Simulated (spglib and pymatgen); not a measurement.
# Gd3MnAlS7 structure problem

Given:

```cif
data_Al2Gd6Mn2S14
_chemical_formula_sum 'Gd6 Mn2 Al2 S14'
_space_group_name_H-M_alt 'P 1'
_space_group_IT_number 1
_cell_length_a 9.84185
_cell_length_b 9.84185
_cell_length_c 6.10314
_cell_angle_alpha 90.000
_cell_angle_beta 90.000
_cell_angle_gamma 120.000
loop_
_space_group_symop_operation_xyz
  'x, y, z'
loop_
_atom_site_label
_atom_site_type_symbol
_atom_site_fract_x
_atom_site_fract_y
_atom_site_fract_z
_atom_site_occupancy
Gd1 Gd 0.14264 0.37752 0.73774 1
Gd2 Gd 0.76512 0.14264 0.23774 1
Gd3 Gd 0.62248 0.76512 0.73774 1
Gd4 Gd 0.85736 0.62248 0.23774 1
Gd5 Gd 0.23488 0.85736 0.73774 1
Gd6 Gd 0.37752 0.23488 0.23774 1
Mn1 Mn 0.00000 0.00000 0.53362 1
Mn2 Mn 0.00000 0.00000 0.03362 1
Al1 Al 0.33333 0.66667 0.16138 1
Al2 Al 0.66667 0.33333 0.66138 1
S1 S 0.09566 0.24181 0.30523 1
S2 S 0.85385 0.09566 0.80523 1
S3 S 0.75819 0.85385 0.30523 1
S4 S 0.90434 0.75819 0.80523 1
S5 S 0.14615 0.90434 0.30523 1
S6 S 0.24181 0.14615 0.80523 1
S7 S 0.42085 0.51757 0.00429 1
S8 S 0.90328 0.42085 0.50429 1
S9 S 0.48243 0.90328 0.00429 1
S10 S 0.57915 0.48243 0.50429 1
S11 S 0.09672 0.57915 0.00429 1
S12 S 0.51757 0.09672 0.50429 1
S13 S 0.33333 0.66667 0.52827 1
S14 S 0.66667 0.33333 0.02827 1
```

Question: Find the space group, the conventional cell and the occupied Wyckoff positions.

Answer: Hexagonal, point group 6, Pearson symbol hP24; the primitive cell holds 24 atoms. Sites, in one of the equivalent choices of origin:

Space group P6₃ (No. 173); a = b = 9.842 Å, c = 6.103 Å, α = β = 90.00°, γ = 120.00°

```
atom  site  symmetry       x       y       z
----  ----  --------  ------  ------  ------
Gd      6c         1  0.3775  0.2349  0.2377
Mn      2a       3..  0.0000  0.0000  0.0336
Al      2b       3..  0.3333  0.6667  0.1614
S       6c         1  0.0957  0.2418  0.3052
S       6c         1  0.0967  0.5792  0.0043
S       2b       3..  0.6667  0.3333  0.0283
```

Structure: Materials Project mp-1191013, relaxed with DFT. By spglib and pymatgen, symprec 0.01 Å.
